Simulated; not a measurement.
# BaMgHN (built on the sites of a database entry of Ba2HN): following an unstable mode

Aim: this structure of BaMgHN (built on the sites of a database entry of Ba2HN) is to be tested for unstable modes, and one is followed downhill.

Program: an electronic-structure code. Level of theory: DFT LDA, scalar-relativistic, plane waves, PAW. Results are calculated unless marked as measured.

The structure was built from a prototype and need not be the compound's stable phase.

### Step 1. Set-up

The structure is trigonal, space group R3m (No. 160). The conventional cell has a = 3.473 Å, b = 3.473 Å, c = 18.007 Å, α = 90.00°, β = 90.00°, γ = 120.00°. Nearest to Mg lie 3 N at 2.22 Å. Nearest to Ba lie 3 N at 2.55 Å and 3 H at 2.87 Å. H has 3 Mg at 2.46 Å and 3 Ba at 2.87 Å nearest. Nearest to N lie 3 Mg at 2.22 Å and 3 Ba at 2.55 Å. Farther neighbours and most contacts between anions are not listed.

As a file:

```cif
data_structure
_symmetry_space_group_name_H-M 'R3m:H'
_symmetry_Int_Tables_number 160
_cell_length_a 3.4728
_cell_length_b 3.4728
_cell_length_c 18.0072
_cell_angle_alpha 90.000
_cell_angle_beta 90.000
_cell_angle_gamma 120.000
_cell_volume 188.08
loop_
_atom_site_label
_atom_site_type_symbol
_atom_site_symmetry_multiplicity
_atom_site_Wyckoff_symbol
_atom_site_fract_x
_atom_site_fract_y
_atom_site_fract_z
_atom_site_occupancy
Mg1 Mg 3 a 0.66667 0.33333 0.09660 1
Ba1 Ba 3 a 0.00000 0.00000 0.23666 1
H1 H 3 a 0.00000 0.00000 0.01766 1
N1 N 3 a 0.33333 0.66667 0.14908 1
```

### Step 2. Phonons on a q mesh

The cell comes from relaxations at this level that are not shown. Stability and thermal properties need the whole zone. Linear response on a 2×2×2 q mesh gives force constants as far as a supercell of that size would, and the tensors from the zone-centre run are typed in so that the long-range dipole term is interpolated apart.

The input, input.yaml:

```yaml
crystal:
  lattice:
    - [1.7364178466, 1.0025229554, 6.0024069404]
    - [-1.7364178466, 1.0025229554, 6.0024069404]
    - [0.0, -2.0050409781, 6.0024077642]
  atoms:
    - { symbol: Mg, position: [0.2367323637, 0.2367323637, 0.2367323637] }
    - { symbol: Ba, position: [0.7633362164, 0.7633362164, 0.7633362164] }
    - { symbol: H, position: [-0.0176594457, -0.0176594457, -0.0176594457] }
    - { symbol: "N", position: [0.5175908657, 0.5175908657, 0.5175908657] }
kpoints:
  mp_grid: { grid: [10, 10, 10] }
hamiltonian:
  xc: lda
scf:
  occupations: { method: fixed }
output:
  eigenvalues: true
phonons:
  method: dfpt
  qmesh: [2, 2, 2]
  temperatures: { t_max: 1000, t_step: 50 }
  qpath:
    path:
      - [[0.0, 0.0, 0.0], [-0.5, -0.5, -0.5], [-0.5, -0.18526376, -0.81473624]]
      - [[-0.18526376, 0.18526376, -0.5], [0.0, 0.0, -0.5], [0.0, 0.0, 0.0], [0.0, 0.34263188, -0.34263188]]
      - [[-0.34263188, 0.0, -0.65736812], [-0.5, 0.0, -0.5], [0.0, 0.0, 0.0]]
    npoints: 10
  non_analytic_term:
    high_frequency_dielectric_tensor: [[8.6044, 0.0, 0.0], [0.0, 8.6044, 0.0], [0.0, 0.0, 6.8696]]
    born_effective_charges:
      - { species: Mg, tensor: [[2.158, 0.0, 0.0], [0.0, 2.158, 0.0], [0.0, 0.0, 1.9976]] }
      - { species: Ba, tensor: [[2.8055, 0.0, 0.0], [0.0, 2.8055, 0.0], [0.0, 0.0, 2.0124]] }
      - { species: H, tensor: [[-1.2741, 0.0, 0.0], [0.0, -1.2741, 0.0], [0.0, 0.0, -1.3176]] }
      - { species: "N", tensor: [[-3.6895, 0.0, 0.0], [0.0, -3.6895, 0.0], [0.0, 0.0, -2.6924]] }
    source: "zone-centre run at this cell"
```

On the command line:

```sh
dft run input.yaml --threads 4 --pin off --max-ram 7168MiB --backend cpu --events-out ev --progress --plain --runs-dir out
```

Numbers of over 12 decimals in the logs are rounded to 6 here.

Output:

```text
Warning: phonons: the dynamical matrix that this run interpolates holds no multipole term above the dipole-dipole one, and a site of this crystal is no centre of inversion, so its interpolated transverse optical and acoustic branches and sound speeds can stay off near Gamma, and the density of states and the thermodynamics with them. What a run solves at a wave vector of phonons.qpoints, Gamma apart, where the deck admits one, is free of this, and under fd what a larger phonons.supercell samples
Engine: dft, aarch64-unknown-linux-gnu
Pseudopotentials: kind: paw
Pseudopotential: Mg, paw, valence charge 10, recommended cutoff 420 eV (normal), Mg.paw
Pseudopotential: Ba, paw, valence charge 10, recommended cutoff 420 eV (normal), Ba.paw
Pseudopotential: H, paw, valence charge 1, recommended cutoff 420 eV (normal), H.paw
Pseudopotential: N, paw, valence charge 5, recommended cutoff 420 eV (normal), N.paw
Functional definition: SPW92
  exchange = slater_x
  correlation = pw_c
Crystal: 4 atoms, lattice volume = 62.694 Å³
Basis set: ecut = 420 eV, 1239 PW (Γ), exchange–correlation on 90×90×90 points (8 copies of the dense FFT grid, shifted against one another)
Bands: 17, of which v1, the nominal top of the filled ones, is band 13 counted from 1 (12 counted from 0)
Symmetry: 6 space group operations
k-points: 116 of 1000 (time reversal used)
Non-local potential: Mg, projectors of the file, l = 0: 3, l = 1: 2, l = 2: 1
Non-local potential: Ba, projectors of the file, l = 0: 3, l = 1: 2, l = 2: 2, l = 3: 2
Non-local potential: H, projectors of the file, l = 0: 2, l = 1: 1
Non-local potential: N, projectors of the file, l = 0: 2, l = 1: 2, l = 2: 1
PAW form: soft (Blöchl's): semilocal exchange-correlation on the pseudo side does not see the compensation charge
PAW frozen core: Mg, regenerated for the run's functional, and the local potential with it (the file was generated under x = pbe(κ = 0.804, μ = 0.219515), c = pbe(β = 0.066725))
PAW frozen core: Ba, regenerated for the run's functional, and the local potential with it (the file was generated under x = pbe(κ = 0.804, μ = 0.219515), c = pbe(β = 0.066725))
PAW frozen core: N, regenerated for the run's functional, and the local potential with it (the file was generated under x = pbe(κ = 0.804, μ = 0.219515), c = pbe(β = 0.066725))
PAW one-centre angular grid: Mg, 110 points (default); XC on 64 Gauss nodes
PAW one-centre angular grid: Ba, 194 points (default); XC on 64 Gauss nodes
PAW one-centre angular grid: H, 110 points (default); XC on 64 Gauss nodes
PAW one-centre angular grid: N, 110 points (default); XC on 64 Gauss nodes
Initial density: superposition of atomic densities (neutral atoms: chi_scale 0, normalization atom), corrected by the library's trained network
Initial wavefunctions: pseudopotential atomic-orbital guess
Functional: x = slater, c = lda
SCF iter   1: F=—  HF=-8072.521646 eV  |F-HF|=—  |Δ(HF+E_count)|=         —  Δρ=1.00e-2  dr2=6.53e-2  ethr=1.77e-3  ⟨swp⟩=4.6  Hψ=9578  notcnv=0  defer=182
preconditioner: auto → none  [insulator: Δε(μ)=1.014 eV  Ē_g=10.685 eV  n_scr=16 (ndim 8)  ℏωp=18.8 eV  f_vac=0.000  ε∞_Penn≈4.1]
SCF iter   2: F=—  HF=-8072.516503 eV  |F-HF|=—  |Δ(HF+E_count)|=   5.14e-3  Δρ=9.39e-3  dr2=7.64e-2  ethr=2.51e-4  ⟨swp⟩=2.6  Hψ=3815  notcnv=0  defer=226
SCF iter   3: F=—  HF=-8072.503158 eV  |F-HF|=—  |Δ(HF+E_count)|=   1.33e-2  Δρ=2.96e-3  dr2=7.00e-3  ethr=2.51e-4  ⟨swp⟩=2.9  Hψ=2912  notcnv=0  defer=228
SCF iter   4: F=—  HF=-8072.501642 eV  |F-HF|=—  |Δ(HF+E_count)|=   1.52e-3  Δρ=7.42e-4  dr2=2.20e-4  ethr=2.69e-5  ⟨swp⟩=2.8  Hψ=3459  notcnv=0  defer=228
SCF iter   5: F=—  HF=-8072.501591 eV  |F-HF|=—  |Δ(HF+E_count)|=   5.10e-5  Δρ=2.28e-4  dr2=1.83e-5  ethr=8.48e-7  ⟨swp⟩=2.3  Hψ=3152  notcnv=0  defer=212
SCF iter   6: F=—  HF=-8072.501589 eV  |F-HF|=—  |Δ(HF+E_count)|=   1.67e-6  Δρ=4.91e-5  dr2=2.01e-6  ethr=7.02e-8  ⟨swp⟩=2.3  Hψ=2758  notcnv=0  defer=90
SCF iter   7: F=—  HF=-8072.501561 eV  |F-HF|=—  |Δ(HF+E_count)|=   2.78e-5  Δρ=1.40e-5  dr2=9.26e-8  ethr=7.72e-9  ⟨swp⟩=2.0  Hψ=2617  notcnv=0  defer=15
SCF iter   8: F=—  HF=-8072.501561 eV  |F-HF|=—  |Δ(HF+E_count)|=   9.22e-9  Δρ=3.14e-6  dr2=4.41e-9  ethr=3.56e-10  ⟨swp⟩=2.2  Hψ=2891  notcnv=0  defer=15
SCF iter   9: F=—  HF=-8072.501561 eV  |F-HF|=—  |Δ(HF+E_count)|=  7.08e-10  Δρ=5.11e-7  dr2=1.01e-10  ethr=1.70e-11  ⟨swp⟩=2.4  Hψ=2997  notcnv=0  defer=15
SCF iter  10: F=-8072.501561 eV  HF=-8072.501561 eV  |F-HF|=9.09e-13  |Δ(HF+E_count)|=  2.18e-11  Δρ=8.24e-8  dr2=2.47e-12  ethr=1.00e-12  ⟨swp⟩=9.2  Hψ=13860  notcnv=0
SCF 1 converged in 10 iterations: F = -8072.501561 eV  dr2 = 2.47e-12
  greatest PAW one-centre occupation: 1.000 electrons in one spin orbital (limit 2), on the Mg atom at site 0 (counted from 0), in its partial waves of l = 1
NSCF: frozen V_eff on 116 k-points
NSCF: frozen V_eff on 282 k-points
DFPT response loops at q = (0, 0, 0) (fractional): preconditioner auto → Resta (q_TF=auto, 2.356 Å⁻¹)  ε∞=7.3 (no band partly filled); β = 1.00, the filter's whole step (`scf.mixing.beta` (0.50) is not read by the response loops at its default; to damp them type it under 1.00, their step now; it binds the ground state too); Broyden in place of MSR1
NSCF: frozen V_eff on 564 k-points
DFPT response loops at q = (0, 0, -0.5) (fractional): mixed as the last ones told, above
NSCF: frozen V_eff on 1008 k-points
DFPT response loops at q = (0, -0.5, -0.5) (fractional): mixed as the last ones told, above
NSCF: frozen V_eff on 564 k-points
DFPT response loops at q = (-0.5, -0.5, -0.5) (fractional): mixed as the last ones told, above
SCF converged after 10 iterations
Free energy (F): -8072.501561 eV
Harris-Foulkes:  -8072.501561 eV  (|F-HF|=9.09e-13)
Internal energy: -8072.501561 eV  (E = F + TS)
E sigma→0 (E₀):  -8072.501561 eV
Fermi energy:    7.944058 eV
--- Per-component energies (eV) ---
  E_band       = -343.381867
  E_kinetic    = 391.311620
  E_local      = -2244.172044  (includes V_loc(G=0)·N_el)
  E_nonlocal   = 205.338222
  E_hartree    = 827.853781
  E_xc         = -266.273196
  E_vxc        = -263.862526  (∫ρ·V_xc dr)
  E_paw        = -5447.418530  (= ΣΔE_a)
  E_vpaw       = -87.703722  (= ΣTr[D̂ρ^β])
  E_aug_tail   = -0.000949  (compensation charges beyond the density's cutoff)
  E_ewald      = -1539.653505
  E_core_change = 0.513039  (= ΣΔE_core)
  E_smearing   = -0.000000  (= −TS)
  E_closure    = 0.000000  (closes the sum)
  Σ components = -8072.501561   (vs F -8072.501561, Δ=0.00e0)
--- Band table (eV; the first three rows and the last of 116) ---
  k-point 0: bands = [... 9 lower, 4.2864, 6.5677, 7.5511, 7.5511, 11.0020, 12.8468, 12.8468, 13.4761]
  k-point 1: bands = [... 9 lower, 4.2378, 6.7983, 7.4948, 7.5581, 11.0475, 12.1837, 13.0017, 13.4639]
  k-point 2: bands = [... 9 lower, 4.2086, 6.8522, 7.5396, 7.6356, 10.7000, 11.8084, 13.2767, 13.5214]
  k-point 115: bands = [... 9 lower, 3.7270, 7.4008, 7.5658, 7.5658, 9.9716, 12.7243, 12.8284, 12.8284]
--- Phonons (Γ-DFPT): 8 representative perturbations + reference (Σ response iterations 26) ---
  ASR residual: 4.633e-5 → 0.000e0 eV/Å²; symmetrization residual: 3.769e-5 eV/Å²
  ASR residual per site (eV/Å²): 4.63e-5 5.18e-6 7.23e-6 9.95e-6
  Γ frequencies (cm⁻¹): 0.00 0.00 0.00 140.81 140.81 237.38 237.38 301.68 396.16 408.85 408.85 780.47
--- Phonons (arbitrary-q DFPT): 4 irreducible q on the 2×2×2 mesh ---
  q = [0.0000, 0.0000, 0.0000] (star 1, of the zone-centre solve; hermiticity 3.63e-6, symmetrization 1.81e-6): 0.00 0.00 0.00 140.81 140.81 237.38 237.38 301.68 396.16 408.85 408.85 780.47
  q = [0.0000, 0.0000, -0.5000] (star 3, 12 solved perturbations on 282 of 1000 k-point pairs; hermiticity 5.86e-8, symmetrization 6.39e-13): -36.73 87.93 95.74 114.26 215.27 269.02 312.91 315.59 438.14 484.52 636.93 753.27
  q = [0.0000, -0.5000, -0.5000] (star 3, 8 solved perturbations in 3144 linear systems a pass and spin channel, the states on 504 of 1000 k-point pairs; hermiticity 7.86e-5, symmetrization 3.93e-5): 56.94 71.22 107.97 135.59 209.66 260.74 332.53 365.66 400.03 453.18 639.93 757.94
  q = [-0.5000, -0.5000, -0.5000] (star 1, 8 solved perturbations in 1592 linear systems a pass and spin channel, the states on 282 of 1000 k-point pairs; hermiticity 8.79e-5, symmetrization 4.39e-5): -28.52 -28.52 84.50 123.29 123.29 293.08 322.25 322.25 359.47 359.47 529.50 874.29
  sum rule: each row above includes the acoustic sum rule's correction from the zone centre's row sums; it moved no ω² by more than (1.40 cm⁻¹)²
  mesh force constants: q→R imaginary residual 0.00e0; ASR residual 4.633e-5 → 0.000e0 eV/Å²; symmetrization residual 4.441e-15 eV/Å²
  interpolated dispersion: 74 rows × 12 modes
  density of states and harmonic sums: on the 22×22×22 q-mesh, interpolated from the force constants of a 2×2×2 supercell (with the dipole–dipole term of supplied tensors)
  largest difference from the sums on the solved wave vectors: F 1.96e-1 eV, S 2.78e-4 and C_V 8.11e-5 eV/K
  zero-point energy: 0.231577 eV/cell   skipped modes (ω ≤ 0): 97, of them read as no rigid motion or as one in doubt: 94 (5.325e-2 modes/cell left out, lowest -36.73 cm⁻¹)   left out of the sums: 4.46e-3 of the cell's modes: C_V's classical limit lies that fraction below 3 k_B per atom; for a crystal, a wire or a layer, F and S can be off by more, and a phonons.interpolated_qmesh denser along its periods is the remedy for the sampling
```

Wall time 9.2 min (4 threads of Arm Neoverse V1, shared host); peak memory 1.7 GiB.

This step gave:

```yaml
gap_on_the_k_mesh: 1.141 eV
volume_per_atom: 15.67 Å³
sum_rule_residual_before_enforcement: 4.63e-5 eV/Å²
lowest_frequency_on_the_path: -36.73 cm⁻¹
point_group: 3m
highest_frequency_on_the_path_or_at_a_solved_wavevector: 874.4 cm⁻¹
highest_optical_mode_at_the_zone_centre_no_lo_to_term: 780.5 cm⁻¹
lowest_optical_zone_centre_mode: 140.8 cm⁻¹
lowest_mode_on_the_q_mesh_acoustic_modes_at_gamma_apart: -36.73 cm⁻¹
```

Frequencies (cm⁻¹) solved at each irreducible wavevector; negative means imaginary. Frequencies by wavevector, by row:

```
q in reciprocal lattice units  star  mode 1  mode 2  mode 3  mode 4  mode 10  mode 11  mode 12
                        0 0 0     1       0       0       0   140.8    408.9    408.9    780.5
                     0 0 -0.5     3   -36.7    87.9    95.7   114.3    484.5    636.9    753.3
                  0 -0.5 -0.5     3    56.9    71.2     108   135.6    453.2    639.9    757.9
               -0.5 -0.5 -0.5     1   -28.5   -28.5    84.5   123.3    359.5    529.5    874.3
```

Interpolated from a 2×2×2 q mesh, rough between the solved points, with the LO-TO term (at Γ the limit along the path; where Γ stands inside the path, tables give the limit on arrival). The phonon branches at the labelled points (cm⁻¹):

```
     point  branch 1  branch 2  branch 3  branch 4  branch 9  branch 10  branch 11  branch 12
         Γ         0         0         0       141       409        409        528        874
   halfway       -21       -21        59       130       392        392        528        874
         T       -28       -28        84       123       360        360        530        874
   halfway        44        69       103       143       409        448        593        782
        H2        50        87        99       194       423        533        561        754
jump to H0        50        87        99       194       423        533        561        754
   halfway        73        82        96       163       452        488        605        752
         L       -37        88        96       114       438        484        637        753
   halfway        46        51       104       120       400        472        598        760
         Γ         0         0         0       141       408        409        560        783
   halfway        49        67       110       151       414        467        605        754
        S0        54        86        99       196       422        536        557        754
jump to S2        54        86        99       196       422        536        557        754
   halfway        42        84       102       167       432        466        614        757
         F        57        71       108       136       400        453        640        758
   halfway        42        43       106       127       400        454        602        767
         Γ         0         0         0       141       408        409        556        791
```

Symmetry leaves 4 wavevectors to solve. The lowest mode among them, the acoustic zeros apart, lies at q = (0, 0, -0.5) and is imaginary, 36.7i cm⁻¹, so the energy falls along it.

### Step 3. The mode frozen in, largest atomic shift 0 Å

The mode followed lies at q = (0, 0, -0.5) with frequency 36.7i cm⁻¹, the softest among the wavevectors solved. At small amplitude the distorted cell has space group no. 9 by a symmetry search on the positions. The undistorted cell that holds it gives the zero of energy on the same k mesh.

System of this step: BaMgHN (built on the sites of a database entry of Ba2HN). Symmetry: R3m, No. 160, trigonal system. Conventional cell: a = 3.473 Å, b = 3.473 Å, c = 18.007 Å, α = 90.00°, β = 90.00°, γ = 120.00°. Nearest to Mg lie 3 N at 2.22 Å. Ba has 3 N at 2.55 Å and 3 H at 2.87 Å nearest. Nearest to H lie 3 Mg at 2.46 Å and 3 Ba at 2.87 Å. Nearest to N lie 3 Mg at 2.22 Å and 3 Ba at 2.55 Å. Farther neighbours and most contacts between anions are not listed.

The input, input.yaml:

```yaml
crystal:
  lattice:
    - [3.4728356932, 0.0, 0.0]
    - [0.0, 6.015127867, -1.6477e-06]
    - [1.7364178466, 1.0025229554, 6.0024069404]
  atoms:
    - { symbol: Mg, position: [0.6449014544, 0.8816338181, 0.7101970911] }
    - { symbol: Mg, position: [0.1449014544, 0.3816338181, 0.7101970911] }
    - { symbol: Ba, position: [0.8549956754, 0.6183318918, 0.2900086492] }
    - { symbol: Ba, position: [0.3549956754, 0.1183318918, 0.2900086492] }
    - { symbol: H, position: [0.5264891686, 0.5088297229, 0.9470216629] }
    - { symbol: H, position: [0.0264891686, 0.0088297229, 0.9470216629] }
    - { symbol: "N", position: [0.2236137014, 0.7412045671, 0.5527725971] }
    - { symbol: "N", position: [0.7236137014, 0.2412045671, 0.5527725971] }
kpoints:
  mp_grid: { grid: [8, 4, 8] }
hamiltonian:
  xc: lda
scf:
  occupations: { method: gaussian, width: 0.02 }
output:
  forces: true
  stress: true
  eigenvalues: true
```

Output:

```text
[...]
Crystal: 8 atoms, lattice volume = 125.388 Å³
Basis set: ecut = 420 eV, 2475 PW (Γ)
Bands: 34, of which v1, the nominal top of the filled ones, is band 26 counted from 1 (25 counted from 0)
Symmetry: 4 space group operations
[...]
k-points: 78 of 256 (time reversal used)
[...]
k-point 0: bands = [... 22 lower, 6.6289, 7.3444, 7.5512, 7.5512, 9.0851, 11.0020, 11.4956, 12.8468, ... 3 higher]
  k-point 1: bands = [... 22 lower, 6.7989, 7.3518, 7.5536, 7.5536, 9.1743, 10.8551, 11.3891, 12.8438, ... 3 higher]
  k-point 2: bands = [... 22 lower, 7.2164, 7.3698, 7.5587, 7.5587, 9.3805, 10.5007, 11.1572, 12.8370, ... 3 higher]
  k-point 77: bands = [... 22 lower, 7.2163, 7.2163, 7.3698, 7.3698, 9.3805, 9.3805, 11.1572, 11.1572, ... 3 higher]
[key lines of the parts left out:]
SCF converged after 7 iterations
Free energy (F): -16145.003111 eV
Fermi energy:    8.502600 eV
P = ⅓ Tr σ = -0.0000 GPa (-0.000 kbar)
```

The job ended after 10 s (4 threads; peak memory 0.54 GiB; 40 s of CPU time).

Numbers from this step:

```
pressure                         : -2.59e-5 GPa
gap on the k-mesh                : 1.165 eV
energy from the undistorted cell : 0 meV/atom
```

At this level the gap is 1.17 eV on the k-mesh of the self-consistent run, which can miss the band edges.

### Step 4. The mode frozen in, largest atomic shift 0.14 Å

The atoms are moved along the unstable eigenvector, the largest shift by 0.14 Å, with the cell fixed.

The input, input.yaml:

```yaml
crystal:
  lattice:
    - [3.4728356932, 0.0, 0.0]
    - [0.0, 6.015127867, -1.6477e-06]
    - [1.7364178466, 1.0025229554, 6.0024069404]
  atoms:
    - { symbol: Mg, position: [0.6339409696, 0.8816338181, 0.7101970911] }
    - { symbol: Mg, position: [0.1558619393, 0.3816338181, 0.7101970911] }
    - { symbol: Ba, position: [0.8499032548, 0.6183318918, 0.2900086492] }
    - { symbol: Ba, position: [0.360088096, 0.1183318918, 0.2900086492] }
    - { symbol: H, position: [0.486176291, 0.5088297229, 0.9470216629] }
    - { symbol: H, position: [0.0668020461, 0.0088297229, 0.9470216629] }
    - { symbol: "N", position: [0.2146076307, 0.7412045671, 0.5527725971] }
    - { symbol: "N", position: [0.7326197722, 0.2412045671, 0.5527725971] }
kpoints:
  mp_grid: { grid: [8, 4, 8] }
hamiltonian:
  xc: lda
scf:
  occupations: { method: gaussian, width: 0.02 }
output:
  forces: true
  stress: true
  eigenvalues: true
```

Output:

```text
[...]
Crystal: 8 atoms, lattice volume = 125.388 Å³
Basis set: ecut = 420 eV, 2475 PW (Γ)
Bands: 34, of which v1, the nominal top of the filled ones, is band 26 counted from 1 (25 counted from 0)
Symmetry: 2 space group operations
[...]
k-points: 78 of 256 (time reversal used)
[...]
k-point 0: bands = [... 22 lower, 6.6252, 7.3446, 7.5488, 7.5521, 9.0929, 10.9972, 11.4954, 12.8403, ... 3 higher]
  k-point 1: bands = [... 22 lower, 6.7955, 7.3522, 7.5513, 7.5545, 9.1810, 10.8509, 11.3898, 12.8374, ... 3 higher]
  k-point 2: bands = [... 22 lower, 7.2108, 7.3704, 7.5576, 7.5596, 9.3847, 10.4982, 11.1595, 12.8242, ... 3 higher]
  k-point 77: bands = [... 22 lower, 7.2022, 7.2022, 7.3756, 7.3756, 9.3903, 9.3903, 11.1551, 11.1551, ... 3 higher]
[key lines of the parts left out:]
SCF converged after 7 iterations
Free energy (F): -16145.003389 eV
Fermi energy:    8.506093 eV
P = ⅓ Tr σ = 0.0550 GPa (0.550 kbar)
```

Wall time 9.4 s (4 threads); peak memory 0.54 GiB.

Numbers from this step:

- pressure: 0.05498 GPa
- gap on the k-mesh: 1.174 eV
- energy from the undistorted cell: -0.035 meV/atom

The energy, extrapolated to zero smearing, is -0.04 meV/atom against the undistorted cell.

The run ends at a pressure of 0.05 GPa, with forces up to 0.023 eV/Å.

(Part 1 of 3 ends here.)

[Logs are printed without paths, hosts, clocks, repeated set-up lines and the standing remarks that a program may print on its own settings, such as how far it seeks lower states.]

[Hosts, paths, dates, database ids (printed as entryN), source tags and the programs' standing remarks are cut or masked in the printed files.]
